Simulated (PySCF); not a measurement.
Gas-phase reaction: B2H6 + 2 NH3 = 2 H2BNH2 + 2 H2

Method: PySCF energies (xtb for GFN2) plus ideal-gas RRHO corrections (1 bar). † marks an energy on the PBE0/def2-TZVP geometry and frequencies; other levels use their own. MP2 and CCSD(T) freeze the core. 6-31G* has spherical d functions here. All species are closed-shell singlets. B3LYP is the form with VWN-RPA correlation. H2BNH2: computed as isolated molecules; such fragments, hydroxides, amides, oligomers or adducts are transient or little studied in the gas. MP2 isn't extrapolated to the basis-set limit; its ΔH°(298 K) is -152.1 kJ in def2-SVP and -117.8 kJ in def2-TZVPP. CCSD(T) isn't extrapolated to the basis-set limit; its ΔH°(298 K) is -149.9 kJ in def2-SVP and -116.2 kJ in def2-TZVPP. The harmonic model lacks anharmonicity and excited electronic states, which grow with temperature; levels with a mode under 35 cm⁻¹ are left out.

```
level                ΔE electronic, kJ  ΔH°(298 K), kJ  ΔS°(298 K), J/K  ΔG°(1600 K), kJ
-------------------  -----------------  --------------  ---------------  ---------------
B3LYP/def2-TZVP†                  -106            -140              100             -327
CCSD(T)/def2-SVP†                 -116            -150              100             -337
CCSD(T)/def2-TZVPP†                -83            -116              100             -303
GFN2-xTB                           -95            -129              101             -317
HF/6-31G*                         -135            -175              101             -369
MP2/def2-TZVPP†                    -84            -118              100             -305
PBE0/def2-SVP†                     -91            -125              100             -312
r2SCAN/def2-TZVP†                  -82            -116              100             -303
ωB97X-V/def2-TZVP†                 -84            -118              100             -305
```
ΔH° is lowest at HF/6-31G* and highest at r2SCAN/def2-TZVP†. No reference value is set beside these.
